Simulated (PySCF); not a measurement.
Gas-phase reaction: 3 GaH + C5H8 (cyclic) + 4 CH4 ⇌ 3 Ga(CH3)3

Computed with PySCF and rigid-rotor harmonic-oscillator thermochemistry at 1 bar. † marks an energy on the PBE0/def2-TZVP geometry and frequencies; other levels use their own. MP2 freezes the core. 6-31G* has spherical d functions here. All species are closed-shell singlets. B3LYP is the form with VWN-RPA correlation. Ga: all electrons, no relativistic terms. Methyl groups turn as free rotors in Ga(CH3)3. GaH: computed as isolated molecules; such fragments, hydroxides, amides, oligomers or adducts are transient or little studied in the gas. MP2 isn't extrapolated to the basis-set limit; its ΔH°(298 K) is -452.8 kJ in def2-SVP and -547.4 kJ in def2-TZVPP. The harmonic model lacks anharmonicity and excited electronic states, which grow with temperature; levels with a mode under 35 cm⁻¹ are left out.

| level | ΔE electronic, kJ | ΔH°(298 K), kJ | ΔS°(298 K), J/K | ΔG°(1400 K), kJ |
|---|---|---|---|---|
| B3LYP/6-31G* | -310 | -293 | -567 | 465 |
| BLYP/def2-TZVP† | -307 | -292 | -565 | 461 |
| HF/6-31G* | -292 | -278 | -573 | 489 |
| HF/def2-TZVP† | -301 | -286 | -565 | 468 |
| MP2/def2-TZVPP† | -562 | -547 | -565 | 206 |
| PBE/def2-TZVP† | -428 | -413 | -565 | 340 |
ΔH° is lowest at MP2/def2-TZVPP† and highest at HF/6-31G*. No reference value is set beside these.
